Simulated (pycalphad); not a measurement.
# Effect of Fe content in Al-Mg-Fe

Source of the numbers: pycalphad with the COST 507 light-alloy database (1999); pressure 1 atm. The data set is of 1999 and partly superseded. Not assessed as a whole: an extrapolation from subsystems, which can miss ternary compounds. Amounts are mole fractions of atoms.

Problem. One of these alloys has its liquidus at 1096 K, its solidus at 924 K, and holds FCC_A1 0.86, AL13FE4 0.14 at 750 K. Which?
A. Al-0.23Mg-4.98Fe (at.%)
B. Al-0.23Mg-6.64Fe (at.%)
C. Al-0.23Mg-2.49Fe (at.%)
D. Al-0.23Mg-1.66Fe (at.%)
E. Al-0.23Mg-3.32Fe (at.%)
F. Al-0.23Mg-9.96Fe (at.%)

Solution. E, Al-0.23Mg-3.32Fe (at.%). The others: Al-0.23Mg-1.66Fe (at.%), liquidus 1000, solidus 924; Al-0.23Mg-2.49Fe (at.%), liquidus 1053, solidus 924; Al-0.23Mg-4.98Fe (at.%), liquidus 1163, solidus 924; Al-0.23Mg-6.64Fe (at.%), liquidus 1216, solidus 924; Al-0.23Mg-9.96Fe (at.%), liquidus 1296, solidus 923

Database names, with the compositions (at.%) that they take in these runs: AL13FE4: Al 76 Fe 24. FCC_A1 is fcc.
